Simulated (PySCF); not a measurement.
Gas-phase reaction: 2 C3H4 (allene) + C4H8 (cyclic) → 2 C5H8 (cyclic)

Method: PySCF energies plus ideal-gas RRHO corrections (1 bar). 'Table' is the NASA 1993 thermochemical table (part measured, part estimated). † marks an energy on the PBE0/def2-TZVP geometry and frequencies; other levels use their own. MP2 freezes the core. 6-31G* has spherical d functions here. All species are closed-shell singlets. B3LYP is the form with VWN-RPA correlation. MP2 isn't extrapolated to the basis-set limit; its ΔH°(298 K) is -376.8 kJ in def2-SVP and -360.2 kJ in def2-TZVPP. The harmonic model lacks anharmonicity and excited electronic states, which grow with temperature; levels with a mode under 35 cm⁻¹ are left out. The table's entry may be an old estimate for C4H8 (cyclic), C5H8 (cyclic) (not checked at source).

| level | ΔH°(298 K), kJ | minus table | ΔG°(1000 K), kJ |
|---|---|---|---|
| table | -342.4 | - | -167.0 |
| B3LYP/6-31G* | -308.5 | 33.9 | -135.2 |
| BLYP/def2-TZVP† | -236.9 | 105.5 | -61.8 |
| HF/def2-TZVP† | -302.1 | 40.3 | -127.0 |
| M06-2X/def2-TZVP† | -317.1 | 25.3 | -142.1 |
| MP2/def2-SVP† | -376.8 | -34.4 | -201.7 |
| MP2/def2-TZVPP† | -360.2 | -17.8 | -185.1 |
| PBE/def2-TZVP† | -302.5 | 39.9 | -127.5 |
| PBE0/def2-SVP† | -362.3 | -19.9 | -187.3 |
| ωB97M-V/def2-TZVP† | -327.8 | 14.6 | -152.8 |
| ωB97X-V/def2-TZVP† | -347.2 | -4.8 | -172.1 |
